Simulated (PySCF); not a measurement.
Gas-phase reaction: 3 vinylsilane + 2 CH4 ⇌ 3 ethylsilane + C2H2 (acetylene)

Energies from PySCF, thermal terms from the rigid-rotor harmonic-oscillator model, ideal gas at 1 bar. † marks an energy on the PBE0/def2-TZVP geometry and frequencies. All species are closed-shell singlets. B3LYP is the form with VWN-RPA correlation.

PBE/def2-TZVP† gives ΔH°(298 K) = 1 kJ.

Q: What do LDA/def2-TZVP†, B3LYP/def2-TZVP†, PBE0/def2-QZVP† give?

A: LDA/def2-TZVP†: -46 kJ; B3LYP/def2-TZVP†: 22 kJ; PBE0/def2-QZVP†: -14 kJ. For scale, ΔH°(298 K) is 1 kJ at this level, -13 kJ at ωB97M-V/def2-TZVP†, and runs from -83 to 40 kJ over the 20 levels computed.
